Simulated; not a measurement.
# How Sr2PH (model structure) absorbs and reflects light, part 2 of 3

Aim: the dielectric function of Sr2PH (model structure), and the optical constants that follow from it. The cell was made here by substitution or stacking, whether or not such a phase is known. It was built so: All Ba replaced by Sr and N replaced by P in the R-3m structure of Ba2HN.

DFT, PBE, plane-wave PAW, default files, scalar-relativistic, independent-particle optical response without local fields.

So far: Set-up; Relaxation. The relaxed cell has a = 4.383, c = 19.346 Å (conventional setting).

### Step 3. Ground state and bands

First the ground state: is it a metal or has it a gap?

This step: DFT, PBE, plane-wave PAW, default files, scalar-relativistic, ground state.

Input file input.yaml:

```yaml
crystal:
  lattice:
    - [2.1913984279, 1.2652044722, 6.4486217468]
    - [-2.1913984279, 1.2652044722, 6.4486217468]
    - [0.0, -2.5304089445, 6.4486217468]
  atoms:
    - { symbol: Sr, position: [0.7524664158, 0.7524664158, 0.7524664158] }
    - { symbol: Sr, position: [0.2475335842, 0.2475335842, 0.2475335842] }
    - { symbol: P, position: [0.5, 0.5, 0.5] }
    - { symbol: H, position: [0.0, 0.0, 0.0] }
kpoints:
  mp_grid: { grid: [6, 6, 6] }
  band_path:
    path:
      - [[0.0, 0.0, 0.0], [0.5, 0.0, 0.0], [0.5, 0.19232901, -0.19232901]]
      - [[0.80767099, 0.5, 0.19232901], [0.5, 0.5, 0.5], [0.0, 0.0, 0.0], [0.34616451, 0.0, -0.34616451]]
      - [[0.65383549, 0.34616451, 0.0], [0.5, 0.5, 0.0], [0.65383549, 0.65383549, 0.19232901], [0.5, 0.5, 0.5]]
      - [[0.5, 0.0, 0.0], [0.80767099, 0.34616451, 0.34616451]]
    npoints: 7
scf:
  occupations: { method: fermi_dirac, width: 0.05 }
  n_extra_bands: 8
hamiltonian:
  xc: pbe
  pseudopotentials: { kind: paw }
output:
  forces: true
  stress: true
  populations: true
  write_bands: true
  write_density: true
  write_potential: true
  elf: true
  volumetric_format: npy
```

Launch:

```console
$ dft run input.yaml --threads 2 --pin off --max-ram 5120MiB --backend cpu --events-out ev --progress --plain --runs-dir out
```

Numbers of over 12 decimals in the logs are rounded to 6 here.

Output:

```text
[...]
Crystal: 4 atoms, lattice volume = 107.275 Å³
Basis set: ecut = 420 eV, 2121 PW (Γ), FFT grids on a1−a2, a2, −a2+a3, exchange–correlation on 60×96×60 points (8 copies of the dense FFT grid, shifted against one another)
Bands: 21, of which v1, the nominal top of the filled ones, is band 13 counted from 1 (12 counted from 0)
Symmetry: 12 space group operations
[...]
k-points: 32 of 216
[...]
SCF iter   1: F=—  HF=-7863.218599 eV  |F-HF|=—  |Δ(HF+E_count)|=         —  Δρ=1.30e-3  dr2=3.22e-3  ethr=1.77e-3  ⟨swp⟩=9.7  Hψ=4994  notcnv=0  defer=7
[...]
SCF iter   7: F=-7863.219658 eV  HF=-7863.219658 eV  |F-HF|=2.31e-8  |Δ(HF+E_count)|=   3.76e-7  Δρ=4.07e-6  dr2=2.99e-8  ethr=3.85e-10  ⟨swp⟩=16.8  Hψ=6042  notcnv=0
SCF 1 converged in 7 iterations: F = -7863.219658 eV  dr2 = 2.99e-8
[...]
NSCF: frozen V_eff on 67 k-points
SCF converged after 7 iterations
Free energy (F): -7863.219658 eV
[...]
Internal energy: -7863.219658 eV  (E = F + TS)
E sigma→0 (E₀):  -7863.219658 eV
Entropy (-TS):   -0.000000 eV (-0.000 meV/atom)
Fermi energy:    6.114506 eV
[...]
--- Forces (eV/Å), atoms counted from 1 ---
  atom   1  Sr    -0.00000000    -0.00000000     0.00122125
  atom   2  Sr     0.00000000     0.00000000    -0.00122125
  atom   3  P     -0.00000000     0.00000000     0.00000000
  atom   4  H     -0.00000000     0.00000000    -0.00000000
  max |Σ_I F_I| component: 3.47e-18 eV/Å
--- Stress (GPa, compression-positive) ---
       -0.001974       0.000000      -0.000000
        0.000000      -0.001974       0.000000
       -0.000000       0.000000      -0.009296
  P = ⅓ Tr σ = -0.0044 GPa (-0.044 kbar)
--- Band table (eV; the first three rows and the last of 32) ---
  k-point 0: bands = [... 9 lower, 2.5258, 3.8535, 5.3019, 5.3019, 8.8086, 8.8086, 9.3819, 10.0640, ... 4 higher]
  k-point 1: bands = [... 9 lower, 2.5018, 4.1203, 5.1339, 5.3137, 8.2615, 8.5644, 8.9530, 9.5271, ... 4 higher]
  k-point 2: bands = [... 9 lower, 2.6871, 4.4483, 4.7407, 5.3154, 7.2483, 7.9080, 9.3182, 9.5489, ... 4 higher]
  k-point 31: bands = [... 9 lower, 1.9174, 5.1316, 5.3788, 5.3788, 7.8985, 9.0333, 9.0333, 9.3237, ... 4 higher]
--- Löwdin populations: 4 sites ---
  site symbol       q [e]
     0     Sr      8.5255
     1     Sr      8.5255
     2      P      6.7809
     3      H      1.6260
  spilling = 0.020855 (of n_electrons = 26.000000)
```

It took 3.8 s on 2 threads of Intel Xeon Platinum 8488C (Sapphire Rapids), shared host; peak memory 0.43 GiB.

The column dr2 measures how far the density is from self-consistency, as an energy; F and HF (Harris–Foulkes) agree once it is small.

Read-outs, printed or worked out from the files:

| Quantity | Value |
| --- | --- |
| free energy | -7863.2197 eV |
| Fermi energy | 6.115 eV |
| gap by band count | 1.345 eV |
| electrons | 26 |
| symmetry operations | 12 |
| pressure | -0.004415 GPa |
| volume | 107.3 Å³ |
| gap on the path | 1.345 eV |
| least direct gap on the path | 1.417 eV |

There is a gap, 1.35 eV on the path, so no carriers' term is needed. The cell is left with a pressure of 0.0 GPa after its relaxation.

The electronic bands at the labelled points (eV, zero at the Fermi level; v1 is the highest filled band, c1 the lowest empty one):

```tsv
point	v4	v3	v2	v1	c1	c2	c3	c4
Γ	-3.59	-2.26	-0.81	-0.81	2.69	2.69	3.27	3.95
0.57 of the way	-3.51	-1.70	-1.31	-0.80	1.40	1.90	3.09	3.42
L	-3.22	-1.88	-1.22	-0.81	0.61	1.67	3.37	3.39
0.57 of the way	-3.07	-1.82	-1.33	-1.19	0.91	2.19	2.21	4.21
B1	-3.02	-1.77	-1.60	-1.16	1.22	1.79	3.02	3.23
jump to B	-3.02	-1.77	-1.60	-1.16	1.22	1.79	3.02	3.23
0.43 of the way	-3.51	-1.71	-1.31	-0.90	1.57	1.69	3.17	3.26
Z	-4.20	-0.98	-0.74	-0.74	1.78	2.92	2.92	3.21
0.43 of the way	-4.01	-1.50	-0.77	-0.77	2.46	2.89	2.89	3.15
Γ	-3.59	-2.26	-0.81	-0.81	2.69	2.69	3.27	3.95
0.57 of the way	-3.43	-1.46	-1.46	-0.98	1.29	1.84	2.63	3.87
X	-3.01	-1.76	-1.60	-1.17	1.16	1.86	2.89	3.35
jump to Q	-3.01	-1.76	-1.60	-1.17	1.16	1.86	2.89	3.35
0.57 of the way	-3.07	-2.27	-1.20	-1.03	1.15	1.88	3.15	3.67
F	-3.09	-2.40	-1.21	-0.84	1.02	1.91	3.60	4.04
0.43 of the way	-3.09	-2.38	-1.22	-0.83	1.03	1.85	3.60	3.97
P1	-3.11	-2.31	-1.24	-0.83	1.07	1.68	3.61	3.76
0.43 of the way	-3.65	-1.64	-1.26	-0.78	1.49	1.81	3.29	3.47
Z	-4.20	-0.98	-0.74	-0.74	1.78	2.92	2.92	3.21
jump to L	-3.22	-1.88	-1.22	-0.81	0.61	1.67	3.37	3.39
0.43 of the way	-3.19	-2.00	-1.24	-0.81	0.78	1.63	3.39	3.46
P	-3.11	-2.31	-1.24	-0.83	1.07	1.68	3.61	3.76
```

ELF in the ac plane of the conventional cell at fractional y = 0.000, with atoms of Sr and P and H within 0.2 Å of it. It is the smooth field of the valence electrons, not physical close to the nuclei.

Ten even steps from '_' (0.02) to '@' (1.00), each cell a mean:
```
@@@@%%++::__________--##@@@@
==--..________..________::--
________..............______
____..--++********++==::..__
==--::..--**####**==::..--==
==**##==....--==::..::**##++
**####==______..____::**##**
::::..__..::====--..____..::
__________..........________
++==::______....______..--==
######==::____..__..--**####
::==##%%**--..__::++##%%**--
--++####**--____..==##%%##==
####**--..__....____::++####
==--..________..______..::--
________....::::::..________
====::____..----::..__..--==
==##%%++..____..____::**%%++
++##**--..::==++--..::++##**
::::..::==**######++--....::
____..--==++++++++==--::..__
____________......__________
**++--..______________..==++
@@@@@@##--________..++%%@@@@
```

Electrostatic potential energy in the ac plane of the conventional cell at fractional y = 0.000, with atoms of Sr and P and H within 0.2 Å of it. With pseudopotentials it is smooth inside the atoms' cores, unlike the true potential.

Ten even steps from '_' (-63 eV) to '@' (9 eV), each cell a mean:
```
##@@@@@@@@@@@@@@@@@@@@@@@@%%
@@@@@@@@@@@@@@@@@@@@@@@@@@@@
@@@@@@@@@@@@@@@@@@@@@@@@@@@@
@@@@@@@@@@@@@@@@@@@@@@@@@@@@
##%%%%@@@@@@@@@@@@@@@@@@%%##
____==%%@@@@@@@@@@@@%%**::__
..::**%%@@@@@@@@@@@@%%##==::
%%%%@@@@@@@@@@@@@@@@@@@@@@%%
@@@@@@@@@@@@@@@@@@@@@@@@@@@@
@@@@@@@@@@@@@@@@@@@@@@@@@@@@
@@@@@@@@@@@@@@@@@@@@@@@@@@@@
..--**@@@@@@@@@@@@@@@@%%==..
::==##@@@@@@@@@@@@@@@@%%**--
@@@@@@@@@@@@@@@@@@@@@@@@@@@@
@@@@@@@@@@@@@@@@@@@@@@@@@@@@
@@@@@@@@@@@@@@@@@@@@@@@@@@@@
%%%%%%@@@@@@@@@@@@@@@@@@%%%%
__..==%%@@@@@@@@@@@@%%##::__
__..++%%@@@@@@@@@@@@%%##--..
%%%%@@@@@@@@@@@@@@@@@@@@@@%%
@@@@@@@@@@@@@@@@@@@@@@@@@@@@
@@@@@@@@@@@@@@@@@@@@@@@@@@@@
@@@@@@@@@@@@@@@@@@@@@@@@@@@@
**%%@@@@@@@@@@@@@@@@@@@@@@##
```

### Step 4. Spectrum

The spectrum is a sum over vertical transitions between filled and empty bands at the fixed density, so many empty bands are needed.

This step: DFT, PBE, plane-wave PAW, default files, scalar-relativistic, independent-particle optical response without local fields.

input.yaml, the sections that differ from step 3:

```yaml
kpoints:
  mp_grid: { grid: [6, 6, 6] }
scf:
  occupations: { method: fixed }
output:
  optics:
    e_range: [0, 30]
    de: 0.05
    sigma: 0.1
    nscf_kmesh: { grid: [8, 8, 8] }
    bands: auto
# crystal, hamiltonian: as in step 3
```

Output:

```text
[...]
Crystal: 4 atoms, lattice volume = 107.275 Å³
Basis set: ecut = 420 eV, 2121 PW (Γ), FFT grids on a1−a3, a2−a3, a3
Bands: 17, of which v1, the nominal top of the filled ones, is band 13 counted from 1 (12 counted from 0)
Symmetry: 12 space group operations
[...]
k-points: 32 of 216
[...]
SCF iter   1: F=—  HF=-7863.218440 eV  |F-HF|=—  |Δ(HF+E_count)|=         —  Δρ=1.20e-3  dr2=2.57e-3  ethr=1.77e-3  ⟨swp⟩=6.3  Hψ=2941  notcnv=0  defer=45
[...]
SCF iter  10: F=-7863.219662 eV  HF=-7863.219662 eV  |F-HF|=1.82e-12  |Δ(HF+E_count)|=  1.00e-11  Δρ=1.19e-8  dr2=2.13e-13  ethr=1.00e-12  ⟨swp⟩=9.2  Hψ=3436  notcnv=0
SCF 1 converged in 10 iterations: F = -7863.219662 eV  dr2 = 2.13e-13
[...]
output.optics: what the bands over the 67 summed would add to eps1, eps2 and the energy-loss function is held between a lower and an upper bound (7 Lanczos steps). eps1, eps2 and their loss function (loss_summed_bands) are given on every row as the summed bands alone make them. Along an axis, on a row where the two bounds hold the loss function to about 1 % of the greater of itself and 0.5 % of |1/eps|, its cell (loss_completed) is given, with the completed eps1 and eps2 that it is formed of (a cell that is left empty reads nan in the table and null in the record). The two bounds hold it so along every axis on 543 of the 576 rows up to 28.750 eV; [rest of the remark cut]
SCF converged after 10 iterations
Free energy (F): -7863.219662 eV
[...]
Internal energy: -7863.219662 eV  (E = F + TS)
E sigma→0 (E₀):  -7863.219662 eV
Fermi energy:    5.378828 eV
[...]
--- Band table (eV; the first three rows and the last of 32) ---
  k-point 0: bands = [... 9 lower, 2.5258, 3.8535, 5.3019, 5.3019, 8.8086, 8.8086, 9.3819, 10.0640]
  k-point 1: bands = [... 9 lower, 2.5018, 4.1204, 5.1339, 5.3138, 8.2615, 8.5644, 8.9530, 9.5271]
  k-point 2: bands = [... 9 lower, 2.6871, 4.4484, 4.7407, 5.3154, 7.2483, 7.9080, 9.3182, 9.5489]
  k-point 31: bands = [... 9 lower, 1.9174, 5.1316, 5.3788, 5.3788, 7.8985, 9.0333, 9.0333, 9.3238]
```

Elapsed: 47 s, on 2 threads; peak memory 1.1 GiB.

This step gave:

| Quantity | Value |
| --- | --- |
| electronic dielectric constant ε∞, mean over x, y and z (by symmetry where fewer were run) | 7.101 |
| absorption onset, first axis (α over 10⁴ cm⁻¹, or the direct gap if that lies higher) | 1.716 eV |
| main peak of Im epsilon, first axis | 2.670 eV |
| photocurrent from vertical transitions in a film 500 nm thick on a perfect mirror (two passes), AM1.5G, no front reflection, all carriers collected | 23.44 mA/cm² |
| least direct gap on the mesh | 1.417 eV |
| bands summed | 67 |
| spectra valid up to | 28.79 eV |
| program's estimate of the k-sum error in Im epsilon | 0.33 % |
| electrons in the f-sum | 23.43 |

The Im ε has structure finer than the step of the table below, so its rows give means over 1 eV, whole bins alone (the curve runs from 0 to 27.1 eV). Peaks (eV: height): E ∥ x or y 2.6: 9.71, 4.2: 8.39, 6.5: 6.92, 22.6: 2.64, 23.9: 2.58; E ∥ z 2.7: 16.1, 24.0: 2.59.

The Im ε by photon energy; means over each step:

```tsv
photon energy (eV)	E ∥ x or y	E ∥ z
1	0.00389	8.1e-4
2	3.16	5.01
3	6.25	11.1
4	6.58	4.36
5	6.13	4.23
6	5.46	4.14
7	3.78	2.90
8	2.55	2.90
9	1.08	1.29
10	0.971	1.03
11	0.688	1.09
12	0.469	0.475
13	0.392	0.354
14	0.310	0.257
15	0.139	0.192
16	0.0763	0.109
17	0.0498	0.0652
18	0.413	0.506
19	0.807	1.31
20	0.857	0.976
21	1.10	1.10
22	1.65	1.37
23	1.91	1.56
24	1.83	1.95
25	0.362	0.503
26	0.287	0.338
```

The Re ε by photon energy:

```tsv
photon energy (eV)	E ∥ x or y	E ∥ z
0	6.82	7.66
1	7.41	8.46
2	10.1	15.0
3	3.73	-0.147
4	5.50	2.04
5	0.320	0.908
6	0.948	0.331
7	-1.68	-0.0126
8	-1.59	-0.139
9	-0.812	-0.528
10	-0.185	0.0279
11	-0.0112	0.0489
12	0.217	0.144
13	0.467	0.454
14	0.485	0.589
15	0.751	0.831
16	0.960	1.01
17	1.26	1.35
18	1.91	2.19
19	1.71	1.90
20	1.74	1.44
21	1.45	1.15
22	1.41	1.25
23	0.136	0.566
24	-0.456	-0.100
25	-0.306	-0.419
26	0.262	0.208
27	0.299	0.240
```

The loss function −Im 1/ε at q → 0 has structure finer than the step of the table below, so its rows give means over 1 eV, whole bins alone (the curve runs from 0 to 27.1 eV). Peaks (eV: height): E ∥ x or y 11.8: 1.96, 25.4: 3.94; E ∥ z 11.8: 2.31, 25.5: 3.81.

Loss function −Im 1/ε at q → 0 against energy loss; means over each step:

```tsv
energy loss (eV)	E ∥ x or y	E ∥ z
1	5.5e-5	8.2e-6
2	0.0248	0.0184
3	0.101	0.0958
4	0.0955	0.210
5	0.158	0.219
6	0.180	0.235
7	0.244	0.345
8	0.304	0.318
9	0.644	0.672
10	1.00	0.971
11	1.45	0.889
12	1.71	1.84
13	1.08	1.13
14	0.846	0.598
15	0.255	0.275
16	0.0844	0.108
17	0.0318	0.0364
18	0.111	0.0928
19	0.290	0.367
20	0.270	0.378
21	0.319	0.437
22	0.314	0.386
23	0.539	0.550
24	0.414	0.416
25	2.05	1.61
26	2.33	2.47
```

Values under 1 per cm are given as 1. Absorption coefficient against photon energy:

```tsv
photon energy (eV)	E ∥ x or y (1/cm)	E ∥ z (1/cm)
0	1	1
1	1	1
2	1.2e5	91548
3	3.4e5	7.5e5
4	5.7e5	4.3e5
5	9.0e5	7.0e5
6	8.6e5	8.8e5
7	1.2e6	9.2e5
8	1.2e6	1.1e6
9	9.3e5	9.2e5
10	7.9e5	7.0e5
11	6.5e5	8.7e5
12	4.7e5	5.0e5
13	3.4e5	3.0e5
14	3.1e5	2.2e5
15	1.3e5	1.8e5
16	59922	90998
17	34600	49610
18	1.6e5	1.2e5
19	6.9e5	1.2e6
20	6.4e5	7.9e5
21	9.2e5	9.8e5
22	1.3e6	1.3e6
23	2.3e6	1.8e6
24	3.0e6	2.8e6
25	1.6e6	1.9e6
26	6.8e5	9.0e5
27	9.4e5	1.0e6
```

The refractive index n and extinction k by photon energy:

```tsv
photon energy (eV)	n, E ∥ x or y	k, E ∥ x or y	n, E ∥ z	k, E ∥ z
0	2.61	0	2.77	0
2	3.23	0.597	3.90	0.452
4	2.73	1.41	1.77	1.05
6	1.71	1.41	1.56	1.45
8	0.757	1.47	1.25	1.30
10	0.654	0.783	0.714	0.694
12	0.608	0.390	0.559	0.411
14	0.730	0.219	0.783	0.154
16	0.980	0.0370	1.00	0.0561
18	1.38	0.0898	1.48	0.0679
20	1.36	0.315	1.26	0.390
22	1.33	0.604	1.25	0.562
24	1.03	1.23	1.12	1.16
26	0.573	0.256	0.569	0.340
```

At chosen wavelengths:

```tsv
wavelength (nm)	n xy	k xy	R (%) xy	1/α xy	n z	k z	R (%) z	1/α z
1064	2.77	0.000	22.1	over 1 mm	2.97	0.000	24.7	over 1 mm
800	2.98	0.008	24.8	7.9 µm	3.23	0.005	27.8	13 µm
532	3.30	0.825	31.2	51 nm	3.84	1.612	41.0	26 nm
405	2.31	1.043	23.3	31 nm	2.29	2.459	45.7	13 nm
365	2.35	0.847	21.3	34 nm	1.43	1.859	38.8	16 nm
308	2.72	1.441	31.6	17 nm	1.82	1.072	20.0	23 nm
193	1.85	1.803	34.9	8.5 nm	1.29	1.407	28.6	11 nm
```

Rows near the edge hang on the gap, which this functional as a rule makes too small, and phonon-assisted absorption is left out.

At 1064 nm the birefringence n(z) − n(x) is +0.199: the crystal is uniaxial positive at this level.

The f-sum over the summed bands holds 23.4 of the cell's 26 electrons outside the frozen cores, 16 of which lie in bands more than 12 eV below the Fermi level, whose transitions come at higher energies. Up to 27 eV the strength has a mean oscillator energy of 6.8 eV, well above the main peak, so higher transitions carry much of it.

(Part 2 of 3 ends here.)

[Logs are printed without paths, hosts, clocks, repeated set-up lines and the standing remarks that a program may print on its own settings, such as how far it seeks lower states.]

[Hosts, paths, dates, database ids (printed as entryN), source tags and the programs' standing remarks are cut or masked in the printed files.]
